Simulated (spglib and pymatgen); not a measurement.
Space group P6₃/mmc (No. 194); a = 7.7511 Å, b = 7.7511 Å, c = 6.1398 Å, α = 90.00°, β = 90.00°, γ = 120.00°

```
atom  site  symmetry       x       y       z
----  ----  --------  ------  ------  ------
Rb      2d      -6m2  0.6667  0.3333  0.2500
Sc      2a      -3m.  0.0000  0.0000  0.0000
Br      6h       mm2  0.1695  0.3389  0.2500
```

Task: List the spots of the zero-order Laue zone for the beam along [010].

Result: one of each Friedel pair, out to 0.60 1/Å (kinematic intensities, thin crystal, no double diffraction; above 0.5 % of the strongest):

```
hkl     g (1/Å)  d (Å)  I (%)
------  -------  -----  -----
100       0.149  6.713     12
200       0.298  3.356     12
002       0.326  3.070     87
201       0.340  2.945    100
2 0 -1    0.340  2.945    100
102       0.358  2.792    6.5
1 0 -2    0.358  2.792    6.5
202       0.441  2.265     44
2 0 -2    0.441  2.265     44
300       0.447  2.238    3.8
302       0.553  1.808    1.9
3 0 -2    0.553  1.808    1.9
203       0.572  1.747     41
2 0 -3    0.572  1.747     41
400       0.596  1.678    4.8
```

The structure is the DFT-relaxed one (GGA, GGA+U or r2SCAN) of Materials Project entry mp-1206561. Worked out with spglib and pymatgen to 0.01 Å.
